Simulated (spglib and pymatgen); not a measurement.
A powder of YInRh is hexagonal.

Simulated powder pattern, Cu Kα, λ = 1.54184 Å (kinematic, ideal powder, no thermal factors, no anomalous dispersion; the 18 strongest lines at most, above 1 %, up to 2θ = 90°):

```tsv
2θ (°)	I/Imax (%)
22.55	8.0
33.03	99
35.90	100
36.75	54
41.88	45
43.54	47
46.03	30
50.88	7.2
56.32	8.2
60.29	25
63.97	25
66.18	8.7
67.41	36
76.88	8.2
77.65	6.8
78.55	9.7
84.37	8.9
87.50	10
```

**Question.** What lattice and cell parameters give these lines?

**Answer.** Centring P, a = b = 7.472 Å, c = 3.944 Å, α = β = 90.00°, γ = 120.00°. Lines: 22.55° (0001), 33.03° (1 1 -2 1), 35.90° (2 0 -2 1), 36.75° (2 1 -3 0), 41.88° (3 0 -3 0), 43.54° (2 1 -3 1), 46.03° (0002), 50.88° (3 1 -4 0), 56.32° (3 1 -4 1), 60.29° (2 1 -3 2), 63.97° (3 0 -3 2), 66.18° (4 1 -5 0), 67.41° (3 2 -5 1), 76.88° (1 1 -2 3), 77.65° (5 0 -5 1), 78.55° (2 0 -2 3), 84.37° (4 1 -5 2), 87.50° (5 1 -6 1). The structure behind the pattern has space group P-62m (No. 189); the lines alone need not fix it.

Structure: Materials Project mp-31347, relaxed with DFT. (spglib and pymatgen; tolerance 0.01 Å.)
